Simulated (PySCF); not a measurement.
Gas-phase reaction: 2 BO + 4 Cl + 2 HO2 ⇌ 2 BHCl2 + 3 O2

Energies from PySCF, thermal terms from the rigid-rotor harmonic-oscillator model, ideal gas at 1 bar. † marks an energy on the PBE0/def2-TZVP geometry and frequencies; other levels use their own. CCSD(T) freezes the core. 6-31G* has spherical d functions here. Open shells (unrestricted): BO (multiplicity 2), Cl (multiplicity 2), HO2 (multiplicity 2), O2 (multiplicity 3); the rest are closed-shell singlets. Spin-orbit splitting is ignored; it lowers the true energy and changes the entropy of Cl. B3LYP is the form with VWN-RPA correlation. CCSD(T) isn't extrapolated to the basis-set limit.

B3LYP/6-31G* gives ΔH°(298 K) = -1074 kJ.

Q: What do BLYP/def2-TZVP†, PBE/def2-SVP, CCSD(T)/def2-TZVPP† give?

A: BLYP/def2-TZVP†: -1027 kJ; PBE/def2-SVP: -1187 kJ; CCSD(T)/def2-TZVPP†: -1023 kJ. For scale, ΔH°(298 K) is -1074 kJ at this level, -1106 kJ at ωB97M-V/def2-TZVP†, and runs from -1307 to -436 kJ over the 20 levels computed († marks an energy on the PBE0/def2-TZVP geometry).
